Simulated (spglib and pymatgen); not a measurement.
```yaml
crystal:
  lattice:
    - [3.58344, 0.00000, 0.00000]
    - [-0.10687, 4.87756, 0.00000]
    - [-1.72495, -0.59127, 8.43090]
  atoms:
    - { symbol: V, position: [0.67630, 0.37989, 0.86221] }
    - { symbol: V, position: [0.32370, 0.62011, 0.13779] }
    - { symbol: Hg, position: [0.14039, 0.18035, 0.42300] }
    - { symbol: Hg, position: [0.85961, 0.81965, 0.57700] }
    - { symbol: O, position: [0.60244, 0.48581, 0.67166] }
    - { symbol: O, position: [0.39756, 0.51419, 0.32834] }
    - { symbol: O, position: [0.65445, 0.04646, 0.84000] }
    - { symbol: O, position: [0.34555, 0.95354, 0.16000] }
    - { symbol: O, position: [0.20516, 0.47748, 0.91017] }
    - { symbol: O, position: [0.79484, 0.52252, 0.08983] }
```

Task: Give the reciprocal lattice vectors (with 2π) and the volume of the Brillouin zone.

Result: rows in 1/Å:
```
1.7534  0.0384  0.3614
0.0000  1.2882  0.0903
0.0000  0.0000  0.7453
```

Zone volume 1.683 Å⁻³.

Task: How many irreducible k-points remain of a Γ-centred 12×10×6 mesh, with time reversal?

Result: 364 of 720.

Coordinates from mp-29188 of the Materials Project (computed, not measured). Worked out with spglib and pymatgen to 0.01 Å.
